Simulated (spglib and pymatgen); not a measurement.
**BaHfS3 structure problem**

This cell was written in a non-standard basis with a shifted origin.

```
BaHfS3
1.0
   -7.04467     9.97599    -7.01917
    0.00000     0.00000     7.01917
    7.04467     0.00000     7.01917
Ba Hf S
4 4 12
Direct
  0.50132   0.52114   0.49026
  0.00132   0.59544   0.41596
  0.00132   0.58140   0.91596
  0.50132   0.50710   0.99026
  0.75132   0.05127   0.20311
  0.25132   0.05127   0.70311
  0.75132   0.05127   0.70311
  0.25132   0.05127   0.20311
  0.00132   0.10226   0.45529
  0.00132   0.99592   0.95529
  0.27889   0.55083   0.51487
  0.72375   0.98333   0.45973
  0.50132   0.10662   0.45093
  0.27889   0.98333   0.01487
  0.22375   0.11921   0.39135
  0.72375   0.55083   0.95973
  0.77889   0.11921   0.94649
  0.77889   0.55171   0.44649
  0.50132   0.00028   0.95093
  0.22375   0.55171   0.89135
```

**Question.** What is the symmetry of this crystal? Give space group, standard cell and sites.

**Answer.** Orthorhombic, point group mmm, Pearson symbol oP20; the primitive cell holds 20 atoms. Sites, in one of the equivalent choices of origin:

Space group Pnma (No. 62); a = 7.045 Å, b = 9.976 Å, c = 7.019 Å, α = β = γ = 90.00°

```csv
atom,site,symmetry,x,y,z
Ba,4c,.m.,0.0372,0.2500,0.0070
Hf,4b,-1,0.0000,0.0000,0.5000
S,4c,.m.,0.0022,0.7500,0.4468
S,8d,1,0.2842,0.0276,0.2838
```

Coordinates from mp-1105549 of the Materials Project (computed, not measured). By spglib and pymatgen, symprec 0.01 Å.
